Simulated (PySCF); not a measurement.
Gas-phase reaction: 2 Cl + C3H7 (n-propyl) → CHCl2 + 2 CH3

Method: PySCF energies plus ideal-gas RRHO corrections (1 bar). † marks an energy on the PBE0/def2-TZVP geometry and frequencies; other levels use their own. MP2 freezes the core. Open shells (unrestricted): Cl (multiplicity 2), C3H7 (n-propyl) (multiplicity 2), CHCl2 (multiplicity 2), CH3 (multiplicity 2). Spin-orbit splitting is ignored; it lowers the true energy and changes the entropy of Cl. CHCl2: computed as isolated molecules; such fragments, hydroxides, amides, oligomers or adducts are transient or little studied in the gas. MP2 isn't extrapolated to the basis-set limit.

r2SCAN/def2-TZVP† gives ΔH°(298 K) = -9 kJ.

Task: What do HF/def2-TZVP†, MP2/def2-TZVPP†, PBE0/def2-TZVP give?

Result: HF/def2-TZVP†: 75 kJ; MP2/def2-TZVPP†: 37 kJ; PBE0/def2-TZVP: 18 kJ. For scale, ΔH°(298 K) is -9 kJ at this level, 31 kJ at ωB97M-V/def2-TZVP†, and runs from -9 to 146 kJ over the 19 levels computed.
